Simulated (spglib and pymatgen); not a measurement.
# ZnNi₃C in Pm-3m

Space group Pm-3m (No. 221); a = 3.7662 Å, b = 3.7662 Å, c = 3.7662 Å, α = 90.00°, β = 90.00°, γ = 90.00°

| atom | site | symmetry | x | y | z |
|---|---|---|---|---|---|
| Zn | 1a | m-3m | 0.0000 | 0.0000 | 0.0000 |
| Ni | 3c | 4/mm.m | 0.0000 | 0.5000 | 0.5000 |
| C | 1b | m-3m | 0.5000 | 0.5000 | 0.5000 |

**Question.** What layers does a cut along (110) meet, and what is the surface unit cell?

**Answer.** Surface mesh 3.766 Å × 5.326 Å, angle 90.0°, area 20.06 Å². The stacking repeats (up to a lateral shift) every 2.663 Å. Layers (atoms within 0.1 Å grouped), per mesh:

| layer | height (Å) | atoms | gap to next (Å) |
|---|---|---|---|
| 1 | 0.00 | Ni2 | 1.33 |
| 2 | 1.33 | C Ni Zn | 1.33 |

Structure: Materials Project mp-16290, relaxed with DFT. Worked out with spglib and pymatgen to 0.01 Å.
